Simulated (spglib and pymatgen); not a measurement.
An unreduced description of a crystal follows.

```
CELL_PARAMETERS angstrom
     -3.69358     3.74248     5.29274
      3.69358    -3.74248     5.29274
      3.69358     3.74248    -5.29274
ATOMIC_POSITIONS crystal
  Co 0.13609 0.80418 0.92919
  Co 0.63609 0.80418 0.42919
  Cs 0.50889 0.42698 0.67919
  Cs 0.76329 0.18138 0.17919
  F  0.06777 0.50072 0.79297
  F  0.20441 0.10764 0.06541
  F  0.46885 0.87208 0.56541
  F  0.80333 0.73628 0.29297
  F  0.20441 0.73628 0.69405
  F  0.06777 0.87208 0.16433
  F  0.46885 0.50072 0.19405
  F  0.20823 0.12632 0.67919
  F  0.06395 0.48204 0.17919
  F  0.82097 0.73906 0.67919
  F  0.45121 0.86930 0.17919
  F  0.80333 0.10764 0.66433
  Zn 0.13609 0.80418 0.42919
  Zn 0.13609 0.30418 0.92919
```

Q: Find the space group, the conventional cell and the occupied Wyckoff positions.

A: Orthorhombic, point group mmm, Pearson symbol oI36; the primitive cell holds 18 atoms. Sites, in one of the equivalent choices of origin:

Space group Imma (No. 74); a = 7.3872 Å, b = 7.4850 Å, c = 10.5855 Å, α = 90.00°, β = 90.00°, γ = 90.00°

```
atom  site  symmetry       x       y       z
----  ----  --------  ------  ------  ------
Cs      4e       mm2  0.0000  0.7500  0.1228
Zn      4c     .2/m.  0.2500  0.2500  0.2500
Co      4b     2/m..  0.0000  0.0000  0.5000
F       4e       mm2  0.0000  0.2500  0.5651
F       4e       mm2  0.0000  0.2500  0.1779
F      16j         1  0.3143  0.0495  0.1178
```

Structure: Materials Project mp-1225874, relaxed with DFT. Analysis: spglib and pymatgen, 0.01 Å.
